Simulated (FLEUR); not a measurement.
# 1 ML Co on Ag(001), 1 substrate layers: which magnetic order is lowest, part 2 of 3

Does 1 ML Co on Ag(001), 1 substrate layers prefer parallel or opposed moments?

FLEUR MaX-R8.1; LDA (VWN); all-electron FLAPW film, Dirac cores, scalar-relativistic bands.

So far, largest spin moment in the muffin-tin sphere (μB): step 2 (run 1 (ferro +)) 1.95; step 3 (run 2 (antiferro q=(0,1/2,0) +-)) 1.91.

### Step 4. Start 3: antiferro q=(1/2,1/2,0) +-

Reversing part of the moments tests the sign of the couplings between them.

This order needs a doubled cell of 4 atoms. The mesh is halved along the doubled vector, so that both cells sample the same points. The k list default-1 (kpts.xml, not shown) is a Γ-centred 5×10×1 mesh.

Input file inp.xml:

```
<?xml version="1.0" encoding="UTF-8" standalone="no"?>
<fleurInput fleurInputVersion="0.39">
   <comment>
      CoAg
   </comment>
   <calculationSetup>
      <cutoffs Kmax="3.6" Gmax="10.8" GmaxXC="10.8" numbands="0"/>
      <scfLoop itmax="120" minDistance="0.00002" maxIterBroyd="15" imix="Anderson" alpha="0.03" precondParam="0.0" spinf="2.0" sdNocoIR="T"/>
      <coreElectrons ctail="T" frcor="F" kcrel="0" coretail_lmax="0"/>
      <xcFunctional name="vwn" relativisticCorrections="F"/>
      <magnetism jspins="2"/>
      <soc l_soc="F" theta="0.0" phi="0.0" spav="F"/>
      <expertModes spex="0" secvar="F"/>
      <geometryOptimization l_f="F" forcealpha="1.0" forcemix="BFGS" epsdisp="0.00001" epsforce="0.00001"/>
      <ldaU l_linMix="F" mixParam="0.05" spinf="1.0"/>
   </calculationSetup>
   <cell>
      <bzIntegration valenceElectrons="68.0" mode="hist" fermiSmearingEnergy="0.00110248">
         <kPointListSelection listName="default-1"/>
         <xi:include xmlns:xi="http://www.w3.org/2001/XInclude" href="kpts.xml"> </xi:include>
      </bzIntegration>
      <xi:include xmlns:xi="http://www.w3.org/2001/XInclude" href="sym.xml"> </xi:include>
      <filmLattice scale="1.0" dVac="8.96" dTilda="11.46">
         <bravaisMatrixFilm>
            <row-1>   10.9184029109301424     0.0000000000000000</row-1>
            <row-2>    5.4592014554650712     5.4592014554650712</row-2>
         </bravaisMatrixFilm>
         <vacuumEnergyParameters vacuum="1" spinUp="-.25" spinDown="-.25"/>
         <vacuumEnergyParameters vacuum="2" spinUp="-.25" spinDown="-.25"/>
      </filmLattice>
   </cell>
   <atomSpecies>
      <species name="Silver (Ag)" element="Ag" atomicNumber="47">
         <mtSphere radius="2.42" gridPoints="801" logIncrement="0.016"/>
         <atomicCutoffs lmax="10" lnonsphr="8"/>
         <electronConfig flipSpins="F">
            <coreConfig>(1s1/2) (2s1/2) (2p1/2) (2p3/2) (3s1/2) (3p1/2) (3p3/2) (4s1/2) (3d3/2) (3d5/2)</coreConfig>
            <valenceConfig>(4p1/2) (4p3/2) (5s1/2) (4d3/2) (4d5/2)</valenceConfig>
            <stateOccupation state="(5s1/2)" spinUp="0.500000" spinDown="0.500000"/>
         </electronConfig>
         <energyParameters s="5" p="5" d="4" f="4"/>
         <lo type="SCLO" l="1" n="4" eDeriv="0"/>
      </species>
      <species name="Cobalt (Co2.001" element="Co" atomicNumber="27">
         <mtSphere radius="2.42" gridPoints="801" logIncrement="0.015"/>
         <atomicCutoffs lmax="10" lnonsphr="8"/>
         <electronConfig flipSpins="F">
            <coreConfig>(1s1/2) (2s1/2) (2p1/2) (2p3/2)</coreConfig>
            <valenceConfig>(3s1/2) (3p1/2) (3p3/2) (4s1/2) (3d3/2) (3d5/2)</valenceConfig>
            <stateOccupation state="(3d3/2)" spinUp="1.5005" spinDown="1.2995"/>
            <stateOccupation state="(3d5/2)" spinUp="3.0" spinDown="1.2"/>
         </electronConfig>
         <energyParameters s="4" p="4" d="3" f="4"/>
         <lo type="SCLO" l="0" n="3" eDeriv="0"/>
         <lo type="SCLO" l="1" n="3" eDeriv="0"/>
      </species>
      <species name="Cobalt (Co-2.001" element="Co" atomicNumber="27">
         <mtSphere radius="2.42" gridPoints="801" logIncrement="0.015"/>
         <atomicCutoffs lmax="10" lnonsphr="8"/>
         <electronConfig flipSpins="F">
            <coreConfig>(1s1/2) (2s1/2) (2p1/2) (2p3/2)</coreConfig>
            <valenceConfig>(3s1/2) (3p1/2) (3p3/2) (4s1/2) (3d3/2) (3d5/2)</valenceConfig>
            <stateOccupation state="(3d3/2)" spinUp="1.2995" spinDown="1.5005"/>
            <stateOccupation state="(3d5/2)" spinUp="1.2" spinDown="3.0"/>
         </electronConfig>
         <energyParameters s="4" p="4" d="3" f="4"/>
         <lo type="SCLO" l="0" n="3" eDeriv="0"/>
         <lo type="SCLO" l="1" n="3" eDeriv="0"/>
      </species>
   </atomSpecies>
   <atomGroups>
      <atomGroup species="Silver (Ag)">
         <filmPos label="                   1">.0000000000 .0000000000 -1.6601585363</filmPos>
         <filmPos label="                   2">1.000/2.000 .0000000000 -1.6601585363</filmPos>
         <force calculate="T" relaxXYZ="TTT"/>
      </atomGroup>
      <atomGroup species="Cobalt (Co2.001">
         <filmPos label="                   3">.0000000000 1.000/2.000 1.6601585363</filmPos>
         <force calculate="T" relaxXYZ="TTT"/>
      </atomGroup>
      <atomGroup species="Cobalt (Co-2.001">
         <filmPos label="                   4">1.000/2.000 1.000/2.000 1.6601585363</filmPos>
         <force calculate="T" relaxXYZ="TTT"/>
      </atomGroup>
   </atomGroups>
   <output dos="F" band="F" slice="F">
      <bandDOS minEnergy="-.5*Htr" maxEnergy="0.5*Htr" sigma="0.015" storeEVData="T"/>
      <plotting iplot="0" polar="F">
         <plot TwoD="T" vec1="  1.0  0.0  0.0" vec2="  0.0  1.0  0.0" vec3="  0.0  0.0  1.0" zero="  0.0  0.0 -0.5" file="plot"/>
      </plotting>
      <moessbauerParams electricFieldGradient="F" isomerShift="F" coreHyperfine="F" valenceHyperfine="F"/>
   </output>
</fleurInput>
```

Input file crystal.txt:

```
CoAg
&input film=T cartesian=F /
5.77777000000  0.00000000000  0.00000000000
2.88888500000  2.88888500000  0.00000000000
0.00000000000  0.00000000000  1.00000000000
1.8897261246
1.0 1.0 1.0

4
47 0.00000000000  0.00000000000  -1.66015853633
47 0.50000000000  0.00000000000  -1.66015853633
27 0.00000000000  0.50000000000  1.66015853633 : 2.001
27 0.50000000000  0.50000000000  1.66015853633 : -2.001

&kpt div1=5 div2=10 div3=1 gamma=T /
```

Command:

```console
OMP_NUM_THREADS=1 inpgen -f crystal.txt > inpgen.log  # inp.xml is then edited as shown
OMP_NUM_THREADS=1 mpirun -n 4 fleur_MPI > fleur.log
```

What it wrote:

```text
[banner, memory and clock lines left out]
Welcome to FLEUR        (www.flapw.de)
      MaX-Release 8.1          (www.max-centre.eu)

 ========== k-point set info ==========
 Selected k-point list: default-1
 k-point list type: mesh
 0 x 0 x 0
 Number of k points: 20

 [... set-up left out ...]
 Iteration:     1   Distance:      47.01258018 me/bohr^3
 Iteration:     2   Distance:      18.54886478 me/bohr^3
 Iteration:     3   Distance:       9.38030215 me/bohr^3
 Iteration:     4   Distance:       7.29038600 me/bohr^3
 Iteration:     5   Distance:       4.98189072 me/bohr^3
[...]
<sumOfEigenvalues value="    -8027.6548298262">
               <coreElectrons value="-7948.0860808163"/>
               <valenceElectrons value="-79.5687490099"/>
            </sumOfEigenvalues>
         [... left out ...]
            <freeEnergy value="-13406.9897041218"/>
            <extrapolationTo0K value="-13406.9887695340"/>
         </totalEnergy>
         <densityConvergence units="me/bohr^3">
            <chargeDensity spin="1" distance="0.0000079538"/>
            <chargeDensity spin="2" distance="0.0000061343"/>
            <overallChargeDensity distance="0.0000092920"/>
            <spinDensity distance="0.0000107445"/>
         </densityConvergence>
      </iteration>
```

Run time: 92 s. Hardware: 4 MPI ranks of AMD EPYC 9R45, shared host; peak memory 0.61 GiB; 6.1 min of CPU time.

Spin moment in the muffin-tin sphere by atom:

```
atom  spin moment in the muffin-tin sphere (μB)
 Ag1                                       0.00
 Ag2                                       0.00
 Co3                                       1.89
 Co4                                      -1.89
```

This step gave:

```
free energy                                                       : -364822.7752 eV
program's band gap on this mesh (in a metal only a level spacing) : 0 eV
magnetization                                                     : 0 μB
final state                                                       : antiferromagnetic
```

It lies 231 meV a seeded atom over the first start, and its largest moment is 1.89 μB against 1.95 μB.

### Step 5. Order 4, typed as no spin polarisation

A spinless run gives the zero against which the gain from the moments is read.

The k list default-1 (kpts.xml, not shown) is a Γ-centred 10×10×1 mesh.

Edit inp.xml of step 4 so:

```diff
@@ -10,3 +10,3 @@
       <xcFunctional name="vwn" relativisticCorrections="F"/>
-      <magnetism jspins="2"/>
+      <magnetism jspins="1"/>
       <soc l_soc="F" theta="0.0" phi="0.0" spav="F"/>
@@ -17,3 +17,3 @@
    <cell>
-      <bzIntegration valenceElectrons="68.0" mode="hist" fermiSmearingEnergy="0.00110248">
+      <bzIntegration valenceElectrons="34.0" mode="hist" fermiSmearingEnergy="0.00110248">
          <kPointListSelection listName="default-1"/>
@@ -24,4 +24,4 @@
          <bravaisMatrixFilm>
-            <row-1>   10.9184029109301424     0.0000000000000000</row-1>
-            <row-2>    5.4592014554650712     5.4592014554650712</row-2>
+            <row-1>    5.4592014554650712     0.0000000000000000</row-1>
+            <row-2>    0.0000000000000000     5.4592014554650712</row-2>
          </bravaisMatrixFilm>
@@ -43,3 +43,3 @@
       </species>
-      <species name="Cobalt (Co2.001" element="Co" atomicNumber="27">
+      <species name="Cobalt (Co)" element="Co" atomicNumber="27">
          <mtSphere radius="2.42" gridPoints="801" logIncrement="0.015"/>
@@ -49,17 +49,4 @@
             <valenceConfig>(3s1/2) (3p1/2) (3p3/2) (4s1/2) (3d3/2) (3d5/2)</valenceConfig>
-            <stateOccupation state="(3d3/2)" spinUp="1.5005" spinDown="1.2995"/>
-            <stateOccupation state="(3d5/2)" spinUp="3.0" spinDown="1.2"/>
-         </electronConfig>
-         <energyParameters s="4" p="4" d="3" f="4"/>
-         <lo type="SCLO" l="0" n="3" eDeriv="0"/>
-         <lo type="SCLO" l="1" n="3" eDeriv="0"/>
-      </species>
-      <species name="Cobalt (Co-2.001" element="Co" atomicNumber="27">
-         <mtSphere radius="2.42" gridPoints="801" logIncrement="0.015"/>
-         <atomicCutoffs lmax="10" lnonsphr="8"/>
-         <electronConfig flipSpins="F">
-            <coreConfig>(1s1/2) (2s1/2) (2p1/2) (2p3/2)</coreConfig>
-            <valenceConfig>(3s1/2) (3p1/2) (3p3/2) (4s1/2) (3d3/2) (3d5/2)</valenceConfig>
-            <stateOccupation state="(3d3/2)" spinUp="1.2995" spinDown="1.5005"/>
-            <stateOccupation state="(3d5/2)" spinUp="1.2" spinDown="3.0"/>
+            <stateOccupation state="(3d3/2)" spinUp="1.400000" spinDown="1.400000"/>
+            <stateOccupation state="(3d5/2)" spinUp="2.100000" spinDown="2.100000"/>
          </electronConfig>
@@ -73,11 +60,6 @@
          <filmPos label="                   1">.0000000000 .0000000000 -1.6601585363</filmPos>
-         <filmPos label="                   2">1.000/2.000 .0000000000 -1.6601585363</filmPos>
          <force calculate="T" relaxXYZ="TTT"/>
       </atomGroup>
-      <atomGroup species="Cobalt (Co2.001">
-         <filmPos label="                   3">.0000000000 1.000/2.000 1.6601585363</filmPos>
-         <force calculate="T" relaxXYZ="TTT"/>
-      </atomGroup>
-      <atomGroup species="Cobalt (Co-2.001">
-         <filmPos label="                   4">1.000/2.000 1.000/2.000 1.6601585363</filmPos>
+      <atomGroup species="Cobalt (Co)">
+         <filmPos label="                   2">1.000/2.000 1.000/2.000 1.6601585363</filmPos>
          <force calculate="T" relaxXYZ="TTT"/>
```

Input file crystal.txt:

```
CoAg
&input film=T cartesian=F /
2.88888500000  0.00000000000  0.00000000000
0.00000000000  2.88888500000  0.00000000000
0.00000000000  0.00000000000  1.00000000000
1.8897261246
1.0 1.0 1.0

2
47 0.00000000000  0.00000000000  -1.66015853633
27 0.50000000000  0.50000000000  1.66015853633

&kpt div1=10 div2=10 div3=1 gamma=T /
```

What it wrote:

```text
[banner, memory and clock lines left out]
Welcome to FLEUR        (www.flapw.de)
      MaX-Release 8.1          (www.max-centre.eu)

 ========== k-point set info ==========
 Selected k-point list: default-1
 k-point list type: mesh
 0 x 0 x 0
 Number of k points: 24

 [... set-up left out ...]
 Iteration:     1   Distance:      54.03941020 me/bohr^3
 Iteration:     2   Distance:      20.18422621 me/bohr^3
 Iteration:     3   Distance:      10.73108453 me/bohr^3
 Iteration:     4   Distance:       8.10386038 me/bohr^3
 Iteration:     5   Distance:       5.82794547 me/bohr^3
[...]
<FermiEnergy value="-0.1861006915" units="Htr"/>
         [... left out ...]
         <totalEnergy value="    -6703.4835974136" units="Htr">
            <sumOfEigenvalues value="    -4013.7722905859">
               <coreElectrons value="-3974.1061994018"/>
               <valenceElectrons value="-39.6660911841"/>
            </sumOfEigenvalues>
         [... left out ...]
            <freeEnergy value="-6703.4848864785"/>
            <extrapolationTo0K value="-6703.4842419460"/>
         </totalEnergy>
         <densityConvergence units="me/bohr^3">
            <chargeDensity spin="1" distance="0.0000057169"/>
         </densityConvergence>
      </iteration>
```

Elapsed: 11 s, on 4 MPI ranks; peak memory 0.24 GiB.

Numbers from this step:

```
free energy                                                       : -182411.1164 eV
program's band gap on this mesh (in a metal only a level spacing) : 0 eV
final state                                                       : non-magnetic (no spin polarisation)
```

It lies 502 meV a seeded atom over the first start.

### Step 6. Another try

A slip in the input shows what the program catches and what it lets pass.

Input file inp.xml:

```
<?xml version="1.0" encoding="UTF-8" standalone="no"?>
<fleurInput fleurInputVersion="0.39">
   <comment>
      CoAg
   </comment>
   <calculationSetup>
      <cutoffs Kmax="3.6" Gmax="10.8" GmaxXC="10.8" numbands="0"/>
      <scfLoop itmax="100" minDistance="0.00002" maxIterBroyd="15" imix="Anderson" alpha="0.03" precondParam="0.0" spinf="2.0" sdNocoIR="T"/>
      <coreElectrons ctail="T" frcor="F" kcrel="0" coretail_lmax="0"/>
      <xcFunctional name="vwn" relativisticCorrections="F"/>
      <magnetism jspins="2"/>
      <soc l_soc="F" theta="0.0" phi="0.0" spav="F"/>
      <expertModes spex="0" secvar="F"/>
      <geometryOptimization l_f="F" forcealpha="1.0" forcemix="BFGS" epsdisp="0.00001" epsforce="0.00001"/>
      <ldaU l_linMix="F" mixParam="0.05" spinf="1.0"/>
   </calculationSetup>
   <cell>
      <bzIntegration valenceElectrons="34.0" mode="hist" fermiSmearingEnergy="0.00110248">
         <kPointListSelection listName="default-1"/>
         <xi:include xmlns:xi="http://www.w3.org/2001/XInclude" href="kpts.xml"> </xi:include>
      </bzIntegration>
      <xi:include xmlns:xi="http://www.w3.org/2001/XInclude" href="sym.xml"> </xi:include>
      <filmLattice scale="1.0" dVac="8.96" dTilda="11.46">
         <bravaisMatrixFilm>
            <row-1>    5.4592014554650712     0.0000000000000000</row-1>
            <row-2>    0.0000000000000000     5.4592014554650712</row-2>
         </bravaisMatrixFilm>
         <vacuumEnergyParameters vacuum="1" spinUp="-.25" spinDown="-.25"/>
         <vacuumEnergyParameters vacuum="2" spinUp="-.25" spinDown="-.25"/>
      </filmLattice>
   </cell>
   <atomSpecies>
      <species name="Silver (Ag)" element="Ag" atomicNumber="47">
         <mtSphere radius="1.00" gridPoints="801" logIncrement="0.016"/>
         <atomicCutoffs lmax="10" lnonsphr="8"/>
         <electronConfig flipSpins="F">
            <coreConfig>(1s1/2) (2s1/2) (2p1/2) (2p3/2) (3s1/2) (3p1/2) (3p3/2) (4s1/2) (3d3/2) (3d5/2)</coreConfig>
            <valenceConfig>(4p1/2) (4p3/2) (5s1/2) (4d3/2) (4d5/2)</valenceConfig>
            <stateOccupation state="(5s1/2)" spinUp="0.500000" spinDown="0.500000"/>
         </electronConfig>
         <energyParameters s="5" p="5" d="4" f="4"/>
         <lo type="SCLO" l="1" n="4" eDeriv="0"/>
      </species>
      <species name="Cobalt (Co2.001" element="Co" atomicNumber="27">
         <mtSphere radius="1.00" gridPoints="801" logIncrement="0.015"/>
         <atomicCutoffs lmax="10" lnonsphr="8"/>
         <electronConfig flipSpins="F">
            <coreConfig>(1s1/2) (2s1/2) (2p1/2) (2p3/2)</coreConfig>
            <valenceConfig>(3s1/2) (3p1/2) (3p3/2) (4s1/2) (3d3/2) (3d5/2)</valenceConfig>
            <stateOccupation state="(3d3/2)" spinUp="1.5005" spinDown="1.2995"/>
            <stateOccupation state="(3d5/2)" spinUp="3.0" spinDown="1.2"/>
         </electronConfig>
         <energyParameters s="4" p="4" d="3" f="4"/>
         <lo type="SCLO" l="0" n="3" eDeriv="0"/>
         <lo type="SCLO" l="1" n="3" eDeriv="0"/>
      </species>
   </atomSpecies>
   <atomGroups>
      <atomGroup species="Silver (Ag)">
         <filmPos label="                   1">.0000000000 .0000000000 -1.6601585363</filmPos>
         <force calculate="T" relaxXYZ="TTT"/>
      </atomGroup>
      <atomGroup species="Cobalt (Co2.001">
         <filmPos label="                   2">1.000/2.000 1.000/2.000 1.6601585363</filmPos>
         <force calculate="T" relaxXYZ="TTT"/>
      </atomGroup>
   </atomGroups>
   <output dos="F" band="F" slice="F">
      <bandDOS minEnergy="-.5*Htr" maxEnergy="0.5*Htr" sigma="0.015" storeEVData="T"/>
      <plotting iplot="0" polar="F">
         <plot TwoD="T" vec1="  1.0  0.0  0.0" vec2="  0.0  1.0  0.0" vec3="  0.0  0.0  1.0" zero="  0.0  0.0 -0.5" file="plot"/>
      </plotting>
      <moessbauerParams electricFieldGradient="F" isomerShift="F" coreHyperfine="F" valenceHyperfine="F"/>
   </output>
</fleurInput>
```

Input file crystal.txt:

```
CoAg
&input film=T cartesian=F /
2.88888500000  0.00000000000  0.00000000000
0.00000000000  2.88888500000  0.00000000000
0.00000000000  0.00000000000  1.00000000000
1.8897261246
1.0 1.0 1.0

2
47 0.00000000000  0.00000000000  -1.66015853633
27 0.50000000000  0.50000000000  1.66015853633 : 2.001

&kpt div1=10 div2=10 div3=1 gamma=T /
```

What it wrote:

```text
[banner, memory and clock lines left out]
Welcome to FLEUR        (www.flapw.de)
      MaX-Release 8.1          (www.max-centre.eu)

 ========== k-point set info ==========
 Selected k-point list: default-1
 k-point list type: mesh
 0 x 0 x 0
 Number of k points: 24

 [... set-up left out ...]
 Iteration:     1   Distance:     181.05019597 me/bohr^3
 Iteration:     2   Distance:     172.92868616 me/bohr^3
 Iteration:     3   Distance:     111.47916201 me/bohr^3
 Iteration:     4   Distance:     102.01022789 me/bohr^3
 Iteration:     5   Distance:      83.24329931 me/bohr^3
 Iteration:     6   Distance:      73.47325696 me/bohr^3
 Iteration:     7   Distance:      65.82075633 me/bohr^3
 Iteration:     8   Distance:      65.18013192 me/bohr^3
[... lines left out ...]
[... 80 iterations left out ...]
[... lines left out ...]
 Iteration:    95   Distance:       0.08607221 me/bohr^3
 Iteration:    96   Distance:       0.08069656 me/bohr^3
 Iteration:    97   Distance:       0.04202790 me/bohr^3
 Iteration:    98   Distance:       0.03499385 me/bohr^3
 Iteration:    99   Distance:       0.01248197 me/bohr^3
 Iteration:   100   Distance:       0.01233119 me/bohr^3

 ********************************************************************
 Run finished successfully
 Stop message:
   all done
 ********************************************************************

--- out.xml (last complete iteration) ---
<iteration numberForCurrentRun="  100" overallNumber="  100">
         [... left out ...]
         <bandgap value="0.0002636864" units="eV"/>
         <sumValenceSingleParticleEnergies value="-66.0039415939" units="Htr"/>
         <FermiEnergy value="-0.2753437650" units="Htr"/>
         [... left out ...]
         <magneticMomentsInMTSpheres units="muBohr">
            <globalMagMoment atomType="1" vec="0.00000   0.00000   0.00014"/>
            <globalMagMoment atomType="2" vec="0.00000   0.00000  -0.00025"/>
         </magneticMomentsInMTSpheres>
         [... left out ...]
         <totalEnergy value="    -6692.7623471603" units="Htr">
            <sumOfEigenvalues value="    -4109.6967134838">
               <coreElectrons value="-4043.6927718899"/>
               <valenceElectrons value="-66.0039415939"/>
            </sumOfEigenvalues>
         [... left out ...]
            <freeEnergy value="-6692.7629523052"/>
            <extrapolationTo0K value="-6692.7626497327"/>
         </totalEnergy>
         <densityConvergence units="me/bohr^3">
            <chargeDensity spin="1" distance="0.0087227346"/>
            <chargeDensity spin="2" distance="0.0054955071"/>
            <overallChargeDensity distance="0.0077791468"/>
            <spinDensity distance="0.0123311910"/>
         </densityConvergence>
      </iteration>
```

Wall time 72 s (4 MPI ranks); peak memory 0.32 GiB.

The run stopped without converging, so none of its numbers is a property of the system.

The fault in the input: spheres far too small.

After 100 cycles the density distance stands at 0.012 me/bohr³, still falling.

Small spheres leave the sharp parts of the states to plane waves, which this Kmax can't hold, and cores leak out.

(Continued in part 3 of 3.)

[Logs and program files are shortened in this print: banners, set-up blocks, solver, clock and traceback lines can be left out without a mark of their own.]

[Logs are printed without paths, hosts, clocks, repeated set-up lines and the standing remarks that a program may print on its own settings, such as how far it seeks lower states.]

[Hosts, paths, dates, database ids (printed as entryN), source tags and the programs' standing remarks are cut or masked in the printed files.]

[Where a cell is said to come from a database of computed structures, the database is the Materials Project.]
